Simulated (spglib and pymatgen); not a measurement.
The cell below is in an arbitrary setting: basis, origin, orientation and order of atoms are not standard.

```yaml
crystal:
  lattice:
    - [3.16055, 4.05944, 7.19193]
    - [-2.73703, -0.58257, 1.53164]
    - [-0.84980, -2.82968, 4.04940]
  atoms:
    - { symbol: Cl, position: [0.39895, 0.74379, 0.20646] }
    - { symbol: Cl, position: [0.76179, 0.10663, 0.34362] }
    - { symbol: Cr, position: [0.97433, 0.81917, 0.13108] }
    - { symbol: Cr, position: [0.18641, 0.03125, 0.41900] }
    - { symbol: O, position: [0.02819, 0.37303, 0.57722] }
    - { symbol: O, position: [0.13255, 0.47739, 0.97286] }
```

### Question
What is the symmetry of this crystal? Give space group, standard cell and sites.

### Answer
Orthorhombic, point group mmm, Pearson symbol oP6; the primitive cell holds 6 atoms. Sites, in one of the equivalent choices of origin:

Space group Pmmn, origin choice 1 (No. 59); a = 3.1901 Å, b = 3.8666 Å, c = 7.9525 Å, α = 90.00°, β = 90.00°, γ = 90.00°

| atom | site | symmetry | x | y | z |
|---|---|---|---|---|---|
| Cr | 2a | mm2 | 0.0000 | 0.0000 | 0.1060 |
| Cl | 2b | mm2 | 0.5000 | 0.0000 | 0.3186 |
| O | 2b | mm2 | 0.0000 | 0.5000 | 0.0522 |

Coordinates from mp-22946 of the Materials Project (computed, not measured). Worked out with spglib and pymatgen to 0.01 Å.
